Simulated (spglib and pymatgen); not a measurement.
## HoInPt in P-62m

Space group P-62m (No. 189); a = b = 7.6073 Å, c = 3.8358 Å, α = β = 90.00°, γ = 120.00°

```tsv
atom	site	symmetry	x	y	z
Ho	3f	m2m	0.0000	0.4063	0.0000
In	3g	m2m	0.2613	0.2613	0.5000
Pt	1a	-62m	0.0000	0.0000	0.0000
Pt	2d	-6..	0.3333	0.6667	0.5000
```

Task: List all atoms of the conventional cell.

Result: 9 atoms, in fractional coordinates:

| atom | x | y | z |
|---|---|---|---|
| Ho | 0.0000 | 0.4063 | 0.0000 |
| Ho | 0.4063 | 0.0000 | 0.0000 |
| Ho | 0.5937 | 0.5937 | 0.0000 |
| In | 0.0000 | 0.7387 | 0.5000 |
| In | 0.2613 | 0.2613 | 0.5000 |
| In | 0.7387 | 0.0000 | 0.5000 |
| Pt | 0.0000 | 0.0000 | 0.0000 |
| Pt | 0.3333 | 0.6667 | 0.5000 |
| Pt | 0.6667 | 0.3333 | 0.5000 |

Coordinates from mp-21290 of the Materials Project (computed, not measured). (spglib and pymatgen; tolerance 0.01 Å.)
